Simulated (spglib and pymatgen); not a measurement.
# KNaMo(OF2)2: one structure

Given:

```
CELL_PARAMETERS angstrom
      6.07679     0.00000     0.00000
      0.00000     6.07679     0.00000
      0.00000     0.00000     8.46392
ATOMIC_POSITIONS crystal
  K  0.00000 0.00000 0.50000
  K  0.50000 0.50000 0.50000
  Na 0.50000 0.00000 0.22707
  Na 0.00000 0.50000 0.77293
  Mo 0.00000 0.50000 0.25394
  Mo 0.50000 0.00000 0.74606
  O  0.00000 0.50000 0.04449
  O  0.50000 0.00000 0.95551
  O  0.00000 0.50000 0.47286
  O  0.50000 0.00000 0.52714
  F  0.77010 0.27010 0.26213
  F  0.22990 0.27010 0.26213
  F  0.22990 0.72990 0.26213
  F  0.77010 0.72990 0.26213
  F  0.27010 0.22990 0.73787
  F  0.72990 0.22990 0.73787
  F  0.72990 0.77010 0.73787
  F  0.27010 0.77010 0.73787
```

Problem. Reduce this cell to its standard setting and name the space group.

Solution. Tetragonal, point group 4/mmm, Pearson symbol tP18; the primitive cell holds 18 atoms. Sites, in one of the equivalent choices of origin:

Space group P4/nmm, origin choice 1 (No. 129); a = b = 6.0768 Å, c = 8.4639 Å, α = β = γ = 90.00°

```json
[
 {"atom": "K", "site": "2b", "symmetry": "-4m2", "x": "0.5000", "y": "0.5000", "z": "0.5000"},
 {"atom": "Na", "site": "2c", "symmetry": "4mm", "x": "0.5000", "y": "0.0000", "z": "0.2271"},
 {"atom": "Mo", "site": "2c", "symmetry": "4mm", "x": "0.0000", "y": "0.5000", "z": "0.2539"},
 {"atom": "O", "site": "2c", "symmetry": "4mm", "x": "0.0000", "y": "0.5000", "z": "0.0445"},
 {"atom": "O", "site": "2c", "symmetry": "4mm", "x": "0.0000", "y": "0.5000", "z": "0.4729"},
 {"atom": "F", "site": "8j", "symmetry": "..m", "x": "0.2299", "y": "0.2701", "z": "0.2621"}
]
```

Coordinates from mp-975958 of the Materials Project (computed, not measured). By spglib and pymatgen, symprec 0.01 Å.
